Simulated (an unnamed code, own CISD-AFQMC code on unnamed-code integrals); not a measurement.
C2HN, SMILES `[C-]#[N+][CH]` (lower triplet) (charge 0, multiplicity 3). This triplet lies 0.12 eV below the relaxed singlet at the level B3LYP/cc-pVTZ // PBE0-D3(BJ)/def2-TZVP (unnamed code).

Cartesian coordinates (Å):
```xyz
4

C      1.7347    -0.0685    -0.1446
N      0.5451     0.0530    -0.0275
C     -0.6932     0.3074     0.1253
H     -1.5866    -0.2920     0.0467
```
Charge 0, spin multiplicity 3.

Frozen-core correlation energies in cc-pVDZ at a geometry from PBE0-D3(BJ)/def2-TZVP, on an HF energy of -130.64800 Ha (<S^2> = 2.16). Wave-function levels are from the unnamed code, the walk from an own CISD-AFQMC code on the unnamed code integrals (time step 0.005/Ha, trial state from CCSD amplitudes, largest double 0.07).

```
level     correlation energy (mHa)
--------  ------------------------
MP2                         -335.7
CCSD                        -369.8
CCSD(T)                     -384.6
CCSDT(Q)                    -387.4
```

Q: What correlation energy does phaseless AFQMC give, and where does it lie among these levels?

A: -386.1 ± 0.4 mHa (one standard error). AFQMC minus each level: MP2 -50.4 mHa, CCSD -16.4 mHa, CCSD(T) -1.6 mHa, CCSDT(Q) +1.3 mHa. The trial state is poor here (a large double or spin contamination), so the constraint can bias the walk beyond its error bar.
